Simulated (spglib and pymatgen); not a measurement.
Simulated powder pattern, Fe Kα, λ = 1.93735 Å (kinematic, ideal powder, no thermal factors, no anomalous dispersion; the 14 strongest lines at most, above 1 %, up to 2θ = 90°):

```json
[
 {"2θ (°)": "27.27", "I/Imax (%)": "4.1"},
 {"2θ (°)": "32.10", "I/Imax (%)": "3.8"},
 {"2θ (°)": "33.57", "I/Imax (%)": "7.0"},
 {"2θ (°)": "42.61", "I/Imax (%)": "49"},
 {"2θ (°)": "48.20", "I/Imax (%)": "50"},
 {"2θ (°)": "51.33", "I/Imax (%)": "100"},
 {"2θ (°)": "56.27", "I/Imax (%)": "40"},
 {"2θ (°)": "63.63", "I/Imax (%)": "5.1"},
 {"2θ (°)": "67.13", "I/Imax (%)": "8.5"},
 {"2θ (°)": "70.55", "I/Imax (%)": "3.3"},
 {"2θ (°)": "73.06", "I/Imax (%)": "5.0"},
 {"2θ (°)": "79.62", "I/Imax (%)": "9.0"},
 {"2θ (°)": "83.65", "I/Imax (%)": "4.7"},
 {"2θ (°)": "86.05", "I/Imax (%)": "16"}
]
```

Task: Which structure gives this pattern?
(A) Ta9(FeS3)2, P-62m (No. 189), a = b = 10.2518 Å, c = 3.2921 Å, α = β = 90.00°, γ = 120.00°
(B) Ta4Fe2N, Fd-3m, origin choice 1 (No. 227), a = b = c = 11.6211 Å, α = β = γ = 90.00°
(C) Ta4FeP, P4/mcc (No. 124), a = b = 6.1075 Å, c = 5.0959 Å, α = β = γ = 90.00°
(D) Ta3NO6, Cm (No. 8), a = 20.7534 Å, b = 3.8602 Å, c = 11.9404 Å, α = γ = 90.00°, β = 120.00°

Result: B, Ta4Fe2N, Fd-3m, origin choice 1 (No. 227), a = b = c = 11.6211 Å, α = β = γ = 90.00°

Other candidates: Ta9(FeS3)2, DFT-relaxed, Materials Project mp-615821; Ta4FeP, DFT-relaxed, Materials Project mp-22444; Ta3NO6, DFT-relaxed, Materials Project mp-1193678.

Coordinates from mp-1193073 of the Materials Project (computed, not measured). (spglib and pymatgen; tolerance 0.01 Å.)
